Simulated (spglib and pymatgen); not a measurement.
**NbZn16: a form to analyse**

An unreduced description of a crystal follows.

```
CELL_PARAMETERS angstrom
      3.80941     5.64512   -11.50979
      0.00000    11.29023     0.00000
      0.00000     0.00000    11.50979
ATOMIC_POSITIONS crystal
  Nb 0.55825 0.39857 0.83618
  Nb 0.55825 0.30317 0.33618
  Zn 0.89505 0.36917 0.99178
  Zn 0.15465 0.00077 0.31668
  Zn 0.22145 0.33257 0.18058
  Zn 0.23165 0.86887 0.00958
  Zn 0.88485 0.54227 0.66278
  Zn 0.55825 0.73087 0.11878
  Zn 0.88485 0.83287 0.16278
  Zn 0.55825 0.97087 0.05358
  Zn 0.55825 0.64187 0.83618
  Zn 0.55825 0.17537 0.94628
  Zn 0.96185 0.59717 0.35568
  Zn 0.96185 0.70097 0.62388
  Zn 0.15465 0.00077 0.54848
  Zn 0.22145 0.70597 0.31818
  Zn 0.55825 0.17537 0.72608
  Zn 0.89505 0.99577 0.85418
  Zn 0.55825 0.35087 0.08618
  Zn 0.55825 0.35087 0.58618
  Zn 0.55825 0.52637 0.44628
  Zn 0.22145 0.70597 0.68058
  Zn 0.55825 0.05987 0.33618
  Zn 0.96185 0.70097 0.85568
  Zn 0.23165 0.15947 0.50958
  Zn 0.55825 0.73087 0.55358
  Zn 0.22145 0.33257 0.81818
  Zn 0.89505 0.99577 0.49178
  Zn 0.89505 0.36917 0.35418
  Zn 0.15465 0.10457 0.81668
  Zn 0.55825 0.97087 0.61878
  Zn 0.96185 0.59717 0.12388
  Zn 0.15465 0.10457 0.04848
  Zn 0.55825 0.52637 0.22608
```

Question: Reduce this cell to its standard setting and name the space group.

Answer: Orthorhombic, point group mmm, Pearson symbol oS68; the primitive cell holds 34 atoms. Sites, in one of the equivalent choices of origin:

Space group Cmcm (No. 63); a = 7.6188 Å, b = 11.2902 Å, c = 11.5098 Å, α = β = γ = 90.00°

```tsv
atom	site	symmetry	x	y	z
Nb	4c	m2m	0.0000	0.0477	0.2500
Zn	16h	1	0.2018	0.4481	0.1341
Zn	16h	1	0.1684	0.1867	0.0688
Zn	8f	m..	0.0000	0.6200	0.0326
Zn	8g	..m	0.3367	0.1453	0.2500
Zn	8f	m..	0.0000	0.1755	0.6399
Zn	4a	2/m..	0.0000	0.0000	0.0000
Zn	4c	m2m	0.0000	0.2910	0.2500
```

The structure is the DFT-relaxed one (GGA, GGA+U or r2SCAN) of Materials Project entry mp-640041. Worked out with spglib and pymatgen to 0.01 Å.
